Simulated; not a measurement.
Worked example: self-consistent single point of Ta3N (P1, 8 atoms in the cell) in the unnamed code.

Method of the run: PBE (plane waves, PAW; the unnamed code).

```yaml
crystal:
  lattice:
    - [5.11342, 0.00000, 0.00000]
    - [0.00000, 5.11342, 0.00000]
    - [0.00000, 0.00000, 5.11342]
  atoms:
    - { symbol: Ta, position: [0.25237, 0.99798, 0.49937] }
    - { symbol: Ta, position: [0.74711, 0.98459, 0.51074] }
    - { symbol: Ta, position: [0.99670, 0.51888, 0.24820] }
    - { symbol: Ta, position: [0.99687, 0.49918, 0.74657] }
    - { symbol: Ta, position: [0.49697, 0.23739, 0.00822] }
    - { symbol: Ta, position: [0.50349, 0.75626, 0.99350] }
    - { symbol: N, position: [0.99117, 0.00188, 0.99762] }
    - { symbol: N, position: [0.51532, 0.50384, 0.49578] }
```

Reference input (self-consistent single point, DFT, PBE, plane waves, default PAW files): kpoints.mp_grid.grid = 4 4 4; hamiltonian.xc = pbe; hamiltonian.pseudopotentials = {kind: paw} (the program's default PAW files); scf.occupations.method = methfessel_paxton; scf.occupations.width = 0.2 eV. This run's input differs from it in these lines:

Input for the unnamed code:
```diff
@@ -17,3 +17,3 @@
   mp_grid:
-    grid: [4, 4, 4]
+    grid: [9, 9, 9]
 hamiltonian:
```

The program printed (abridged):

```
SCF iter   1: F=—  HF=-60354.097734 eV  |F-HF|=—  |Δ(HF+E_count)|=         —  Δρ=9.07e-3  dr2=1.67e-1  ethr=1.77e-3  ⟨swp⟩=5.0  Hψ=72849  notcnv=0
all-band conjugate gradients solve this SCF's bands
preconditioner: auto → Kerker (q_TF=auto, 2.545 Å⁻¹)
SCF iter   2: F=—  HF=-60354.067903 eV  |F-HF|=—  |Δ(HF+E_count)|=   2.98e-2  S|Δr|=    0.00e0  Δρ=5.10e-3  dr2=5.46e-2  ethr=1.90e-4  ⟨swp⟩=1.0  Hψ=22269  notcnv=0
SCF iter   3: F=—  HF=-60354.052675 eV  |F-HF|=—  |Δ(HF+E_count)|=   1.52e-2  S|Δr|=    0.00e0  Δρ=7.30e-4  dr2=9.16e-4  ethr=6.21e-5  ⟨swp⟩=2.0  Hψ=23765  notcnv=0
SCF iter   4: F=—  HF=-60354.052475 eV  |F-HF|=—  |Δ(HF+E_count)|=   2.00e-4  S|Δr|=    0.00e0  Δρ=2.07e-4  dr2=5.20e-5  ethr=1.04e-6  ⟨swp⟩=2.0  Hψ=25477  notcnv=0
SCF iter   5: F=—  HF=-60354.052529 eV  |F-HF|=—  |Δ(HF+E_count)|=   5.44e-5  S|Δr|=    0.00e0  Δρ=3.10e-5  dr2=8.94e-7  ethr=5.91e-8  ⟨swp⟩=2.0  Hψ=26104  notcnv=0
SCF iter   6: F=-60354.052529 eV  HF=-60354.052529 eV  |F-HF|=3.56e-9  |Δ(HF+E_count)|=   1.55e-7  S|Δr|=    0.00e0  Δρ=6.98e-6  dr2=5.29e-8  ethr=1.14e-10  ⟨swp⟩=12.3  Hψ=86390  notcnv=0
SCF 1 converged in 6 iterations: F = -60354.052529 eV  dr2 = 5.29e-8
Stability not checked (fill_not_monotonic)
Free energy (F): -60354.052529 eV
Internal energy: -60354.052327 eV  (E = F + TS)
E sigma→0 (E₀):  -60354.052478 eV
Entropy (-TS):   -0.000203 eV (-0.025 meV/atom)
Fermi energy:    16.052178 eV
--- Forces (eV/Å), atoms counted from 1 ---
  atom   1  Ta    -0.48691385     0.19903447    -0.03277636
  atom   2  Ta     0.37470039     0.36435230    -0.13529500
  atom   3  Ta    -0.07554773    -0.44084878    -0.01364944
  atom   4  Ta    -0.01009698    -0.30766848     0.19649022
   [... lines left out ...]
  atom   8  N      0.38114215     0.24038638    -0.09177069
--- Stress (GPa, compression-positive) ---
      -11.898647      -0.432167      -0.177622
       -0.432168     -11.676941       0.119677
       -0.177622       0.119676     -12.598988
  P = ⅓ Tr σ = -12.0582 GPa (-120.582 kbar)
  The stress holds the Pulay correction. Without it, at fixed plane waves, as pw.x and ABINIT print it: P = -12.2414 GPa
```

The run converged in 6 iterations. Against the reference run the free energy goes up by 10.9 meV/atom, the pressure goes from -13.06 to -12.06 GPa and the largest force goes from 1.798 to 1.754 eV/Å.

The starting cell was generated: these elements placed on a structure prototype, without a prior relaxation; it need not be a known phase or ordering of this composition. Its atoms were displaced at random. Spin polarisation is off. With a pressure of about -12 GPa the cell is away from its equilibrium volume at this level. Forces in this geometry exceed 1 eV/Å. The unnamed code's pressure includes its estimate of the finite-basis (Pulay) stress.

Cost on one core of a shared machine: roughly 3 min.
